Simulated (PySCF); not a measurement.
Gas-phase reaction: 2 C3H4 (propyne) = C4H8 (isobutene) + 2 C

Method: PySCF energies plus ideal-gas RRHO corrections (1 bar). Table values come from the NASA 1993 polynomials. † marks an energy on the PBE0/def2-TZVP geometry and frequencies. MP2 freezes the core. Open shells (unrestricted): C (multiplicity 3); the rest are closed-shell singlets. Spin-orbit splitting is ignored; it lowers the true energy and changes the entropy of C. MP2 isn't extrapolated to the basis-set limit.

PBE0/def2-QZVP† gives ΔH°(298 K) = 1053.0 kJ.

Q: What does MP2/def2-TZVPP† give, and where does the table lie?

A: MP2/def2-TZVPP†: 1069.6 kJ. Table: 1047.2 kJ.
